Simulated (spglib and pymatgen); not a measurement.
# Tm$_{6}$CoBi$_{2}$: one structure

Input:

```yaml
crystal:
  lattice:
    - [8.20542, 0.00000, 0.00000]
    - [-4.10271, 7.10610, 0.00000]
    - [0.00000, 0.00000, 4.08604]
  atoms:
    - { symbol: Tm, position: [0.00000, 0.60979, 0.50000] }
    - { symbol: Tm, position: [0.60979, 0.00000, 0.50000] }
    - { symbol: Tm, position: [0.39021, 0.39021, 0.50000] }
    - { symbol: Tm, position: [0.23353, 0.00000, 0.00000] }
    - { symbol: Tm, position: [0.76647, 0.76647, 0.00000] }
    - { symbol: Tm, position: [0.00000, 0.23353, 0.00000] }
    - { symbol: Co, position: [0.00000, 0.00000, 0.50000] }
    - { symbol: Bi, position: [0.66667, 0.33333, 0.00000] }
    - { symbol: Bi, position: [0.33333, 0.66667, 0.00000] }
```

Question: Find the space group, the conventional cell and the occupied Wyckoff positions.

Answer: Hexagonal, point group -6m2, Pearson symbol hP9; the primitive cell holds 9 atoms. Sites, in one of the equivalent choices of origin:

Space group P-62m (No. 189); a = 8.2054 Å, b = 8.2054 Å, c = 4.0860 Å, α = 90.00°, β = 90.00°, γ = 120.00°

```
atom  site  symmetry       x       y       z
----  ----  --------  ------  ------  ------
Tm      3g       m2m  0.3902  0.3902  0.5000
Tm      3f       m2m  0.0000  0.2335  0.0000
Co      1b      -62m  0.0000  0.0000  0.5000
Bi      2c      -6..  0.3333  0.6667  0.0000
```

The structure is the DFT-relaxed one (GGA, GGA+U or r2SCAN) of Materials Project entry mp-569871. Analysis: spglib and pymatgen, 0.01 Å.
